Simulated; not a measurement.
Unnamed-code run on MgF2 (P4_2/mnm, 6 atoms in the cell): self-consistent single point

Level of theory: HSE06, default PAW files made with PBE (plane waves; the unnamed code).

This input was run:

Input for the unnamed code:
```yaml
crystal:
  lattice:
    - [4.669198, 0.000000, 0.000000]
    - [0.000000, 4.669198, 0.000000]
    - [0.000000, 0.000000, 3.083439]
  atoms:
    - { symbol: Mg, position: [0.500000, 0.500000, 0.500000] }
    - { symbol: Mg, position: [0.000000, 0.000000, 0.000000] }
    - { symbol: F, position: [0.697080, 0.697080, 0.000000] }
    - { symbol: F, position: [0.302920, 0.302920, 0.000000] }
    - { symbol: F, position: [0.802920, 0.197080, 0.500000] }
    - { symbol: F, position: [0.197080, 0.802920, 0.500000] }
basis:
  ecutwfc: 420.0
kpoints:
  mp_grid: { grid: [4, 4, 6] }
hamiltonian:
  xc: hse06
  pseudopotentials: { kind: paw }
scf:
  occupations: { method: gaussian, width: 0.02 }
output:
  forces: true
  eigenvalues: true
  stress: true
```

Log, with long lists cut:

```
WARN output.stress: scf.convergence.dr2_threshold = 1e-7 eV (the SCF's general default) is looser than the 6e-10 eV advised for a printed stress (1e-10 eV for …
WARN output.stress: scf.exx.energy_threshold = 1e-6 eV is looser than the 6e-8 eV advised for a stress under a hybrid functional (1e-8 eV for each atom of the …
WARN dft: RAYON_NUM_THREADS=1 ignored (pool sized by the plan → 1); use --threads N
Pseudopotentials: kind: paw
Pseudopotential: Mg, paw, valence charge 10
Pseudopotential: F, paw, valence charge 7
Crystal: 6 atoms, lattice volume = 67.223 Å³
Basis set: ecut = 420 eV, 1291 PW (Γ), exchange–correlation on 64×64×48 points (8 copies of the dense FFT grid, shifted against one another)
Bands: 30, of which v1, the nominal top of the filled ones, is band 24 counted from 1 (23 counted from 0)
Symmetry: 16 space group operations
Space group: P42/mnm (ITA 136), of the structure as read, at distance tolerance 4.1e-5 Å
k-points: 24 of 96
PAW frozen core: Mg, regenerated for the run's functional, and the local potential with it
PAW frozen core: F, regenerated for the run's functional, and the local potential with it
Initial density: superposition of atomic densities (neutral atoms: chi_scale 0, normalization atom), corrected by the library's trained network
Initial wavefunctions: pseudopotential atomic-orbital guess
Eigensolver: davidson
Functional: x = pbe(κ = 0.804, μ = 0.2195149727645171), c = pbe(β = 0.06672455060314922), warm-up for x = pbe(κ = 0.804, μ = 0.2195149727645171) + 0.25 (exact − pbe) at short range (hse, ω = 0.20786987370883472 Å⁻¹), c = pbe(β = [...]
   [... inner SCF lines left out ...]
SCF 1 stopped early in 2 iterations: F = -7091.108264 eV  dr2 = 4.11e-5
Functional: x = pbe(κ = 0.804, μ = 0.2195149727645171) + 0.25 (exact − pbe) at short range (hse, ω = 0.20786987370883472 Å⁻¹), c = pbe(β = 0.06672455060314922); HSE06 as pw.x's `hse` composes it (authors' and Libxc's form: `xc: wpbeh`)
Exchange kernel: α = 0.2500, screened, ω = 0.2079 Å⁻¹, Wigner–Seitz truncation, v(0) = 1043.6022 eV·Å³, q-mesh 4×4×6, nearest image of the exchange supercell L = 18.50 Å, pair-density grid 30×30×20, without the augmentation charges, whose exchange [...]
SCF 2 stopped early in 7 iterations: F = -7091.286129 eV  dr2 = 3.93e-7
hybrid outer 1: dexx = +1.095e-2 eV, tail = 8.83e-5 eV
Exchange kernel: α = 0.2500, screened, ω = 0.2079 Å⁻¹, Wigner–Seitz truncation, v(0) = 1043.6022 eV·Å³, q-mesh 4×4×6, nearest image of the exchange supercell L = 18.50 Å, pair-density grid 30×30×20, without the augmentation charges, whose exchange [...]
SCF 3 converged in 4 iterations: F = -7091.286394 eV  dr2 = 5.12e-10
hybrid outer 2: dexx = +4.842e-7 eV, tail = 3.45e-8 eV, Δε = 2.60e-3 eV (about 9.96e-5 eV left of the loop's levels), ΔF = 1.38e-3 eV/Å (tail 6.13e-4)
hybrid SCF converged: 2 outer / 11 inner (+2 warm-up), last move |dexx| = 4.84e-7 eV, tail = 3.45e-8 eV
Stability not checked (fock_operator)
Free energy (F): -7091.286394 eV
Frozen-core exchange: fock
Harris-Foulkes:  -7091.286394 eV  (|F-HF|=3.64e-11)
Internal energy: -7091.286394 eV  (E = F + TS)
E sigma→0 (E₀):  -7091.286394 eV
Fermi energy:    4.997450 eV
--- Per-component energies (eV) ---
  E_band       = -969.033695
  E_kinetic    = 993.492516
  E_local      = -5364.614685  (includes V_loc(G=0)·N_el)
  E_nonlocal   = 477.029499
  E_hartree    = 1939.327044
  E_xc         = -305.335129
  E_vxc        = -388.393602  (∫ρ·V_xc dr)
  E_exx        = -210.764424  (= α·E_x^exact, valence–valence)
  E_paw        = -1253.376967  (= ΣΔE_a)
  E_vpaw       = -143.680809  (= ΣTr[D̂ρ^β])
  E_aug_tail   = 0.008377  (compensation charges beyond the density's cutoff)
  E_ewald      = -3366.862072
  E_core_change = -0.190554  (= ΣΔE_core)
  E_smearing   = -0.000000  (= −TS)
  E_closure    = 0.000000  (closes the sum)
  Σ components = -7091.286394   (vs F -7091.286394, Δ=0.00e0)
--- Forces (eV/Å), atoms counted from 1 ---
  atom   1  Mg     0.00000000     0.00000000     0.00000000
  atom   2  Mg    -0.00000000    -0.00000000     0.00000000
  atom   3  F     -0.05094444    -0.05094444     0.00000000
  atom   4  F      0.05094444     0.05094444     0.00000000
  atom   5  F      0.05094444    -0.05094444     0.00000000
  atom   6  F     -0.05094444     0.05094444     0.00000000
  max |Σ_I F_I| component: 2.78e-17 eV/Å
--- Stress (GPa, compression-positive) ---
       -1.938437       0.000000       0.000000
        0.000000      -1.938437       0.000000
        0.000000       0.000000      -2.731797
  P = ⅓ Tr σ = -2.2029 GPa (-22.029 kbar)
  The stress holds the Pulay correction. Without it, at fixed plane waves, as pw.x and ABINIT print it: P = -2.5217 GPa
--- Band table (eV; the first three rows and the last of 24) ---
  k-point 0: bands = ["-74.4091", "-74.4084", "-39.3391", "-39.3391", "-39.3150", "-39.3150", "-39.3124", "-39.3086", "-21.8007", "-21.0060", "-21.0060", "-20.9431", "-3.6464", "-2.0794", "-1.6666", "-1.6666", "-1.4788", "-1.4215", "-0.7863", [...]
  k-point 1: bands = ["-74.4086", "-74.4080", "-39.3363", "-39.3363", "-39.3221", "-39.3189", "-39.3148", "-39.3148", "-21.7040", "-20.9915", "-20.9915", "-20.9562", "-3.4740", "-1.8964", "-1.7151", "-1.5807", "-1.5807", "-1.5264", "-1.0098", [...]
  k-point 2: bands = ["-74.4075", "-74.4071", "-39.3414", "-39.3397", "-39.3303", "-39.3303", "-39.3149", "-39.3149", "-21.4645", "-21.0267", "-20.9621", "-20.9621", "-3.0386", "-2.0764", "-1.9347", "-1.6028", "-1.6028", "-1.5306", "-1.4025", [...]
  k-point 23: bands = ["-74.4068", "-74.4068", "-39.3505", "-39.3505", "-39.3270", "-39.3270", "-39.3155", "-39.3155", "-21.1557", "-21.1557", "-20.9878", "-20.9878", "-3.3218", "-3.3218", "-2.5838", "-2.5838", "-1.0204", "-1.0204", "-0.9457", [...]
```

The run converged, with 13 iterations in all over 3 SCF loops.

The starting cell comes from a database of computed structures (which also holds hypothetical and non-ambient phases and stackings), without a prior relaxation at this level. Its lattice was rescaled by a random factor within 2.5 % of one. The unnamed code's pressure includes its estimate of the finite-basis (Pulay) stress.

Cost on one core of a shared machine: roughly 40 s.
